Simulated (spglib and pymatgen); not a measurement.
# HoAgSe₂: one structure

```
CELL_PARAMETERS angstrom
      4.21245     0.00000     0.00000
      0.00000     6.80567     0.00000
      0.00000     0.00000    13.70892
ATOMIC_POSITIONS crystal
  Ho 0.72567 0.29314 0.37223
  Ho 0.77433 0.70686 0.87223
  Ho 0.22567 0.20686 0.62777
  Ho 0.27433 0.79314 0.12777
  Ag 0.00570 0.70770 0.62558
  Ag 0.49430 0.29230 0.12558
  Ag 0.50570 0.79230 0.37442
  Ag 0.99430 0.20770 0.87442
  Se 0.23123 0.48898 0.47359
  Se 0.26877 0.51102 0.97359
  Se 0.73123 0.01102 0.52641
  Se 0.76877 0.98898 0.02641
  Se 0.22664 0.08777 0.27413
  Se 0.27336 0.91223 0.77413
  Se 0.72664 0.41223 0.72587
  Se 0.77336 0.58777 0.22587
```

**Question.** Give the reciprocal lattice vectors (with 2π) and the volume of the Brillouin zone.

**Answer.** rows in 1/Å:
```
1.4916  0.0000  0.0000
0.0000  0.9232  0.0000
0.0000  0.0000  0.4583
```

Zone volume 0.6311 Å⁻³.

**Question.** Reduce the Γ-centred 8×6×4 Monkhorst–Pack mesh by symmetry and time reversal: how many points are left?

**Answer.** 60 of 192.

Structure: Materials Project mp-12955, relaxed with DFT. Analysis: spglib and pymatgen, 0.01 Å.
